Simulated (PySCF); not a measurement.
Gas-phase reaction: 2 In₂O + 4 F ⇌ 4 InF + O₂

Energies from PySCF, thermal terms from the rigid-rotor harmonic-oscillator model, ideal gas at 1 bar. † marks an energy on the PBE0/def2-TZVP geometry and frequencies; other levels use their own. MP2 and CCSD(T) freeze the core. Open shells (unrestricted): F (multiplicity 2), O₂ (multiplicity 3); the rest are closed-shell singlets. Spin-orbit splitting is ignored; it lowers the true energy and changes the entropy of F. In: scalar-relativistic def2 core potential, no spin-orbit coupling. MP2 isn't extrapolated to the basis-set limit. CCSD(T) isn't extrapolated to the basis-set limit. Warning, large T1 diagnostic: In₂O (CCSD(T)/def2-TZVPP†).

```json
[
 {"level": "CCSD(T)/def2-TZVPP†", "ΔH°(298 K), kJ": "___"},
 {"level": "M06-2X/def2-TZVP†", "ΔH°(298 K), kJ": "-1105"},
 {"level": "MP2/def2-SVP†", "ΔH°(298 K), kJ": "-1046"},
 {"level": "MP2/def2-TZVPP†", "ΔH°(298 K), kJ": "-1103"},
 {"level": "PBE/def2-TZVP†", "ΔH°(298 K), kJ": "___"},
 {"level": "PBE0/def2-TZVP", "ΔH°(298 K), kJ": "___"},
 {"level": "r2SCAN/def2-TZVP†", "ΔH°(298 K), kJ": "-1130"},
 {"level": "LDA/def2-TZVP†", "ΔH°(298 K), kJ": "___"},
 {"level": "ωB97M-V/def2-TZVP†", "ΔH°(298 K), kJ": "-1112"}
]
```

Task: What belongs in the gaps?

Result: 
- CCSD(T)/def2-TZVPP†, ΔH°(298 K), kJ: -1041
- PBE/def2-TZVP†, ΔH°(298 K), kJ: -1217
- PBE0/def2-TZVP, ΔH°(298 K), kJ: -1108
- LDA/def2-TZVP†, ΔH°(298 K), kJ: -1384
